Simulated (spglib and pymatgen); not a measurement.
Space group C2/m (No. 12); a = 11.2212 Å, b = 3.3484 Å, c = 5.6202 Å, α = 90.00°, β = 108.49°, γ = 90.00°

```csv
atom,site,symmetry,x,y,z
Er,4i,m,0.3855,0.0000,0.1812
Mo,4i,m,0.1492,0.0000,0.3710
C,2c,2/m,0.5000,0.5000,0.5000
C,4i,m,0.2295,0.5000,0.2542
```

Problem. Describe the stacking of atomic layers parallel to (001) and the surface mesh of an ideal cut.

Solution. Surface mesh 3.348 Å × 5.855 Å, angle 106.6°, area 18.79 Å². The stacking repeats (up to a lateral shift) every 5.330 Å. Layers (atoms within 0.1 Å grouped), per mesh:

```
layer  height (Å)  atoms  gap to next (Å)
-----  ----------  -----  ---------------
1            0.00     Er             0.39
2            0.39      C             0.62
3            1.01     Mo             0.69
4            1.70      C             0.69
5            2.39     Mo             0.62
6            3.01      C             0.39
7            3.40     Er             1.93
```

Structure: Materials Project mp-1077960, relaxed with DFT. Analysis: spglib and pymatgen, 0.01 Å.
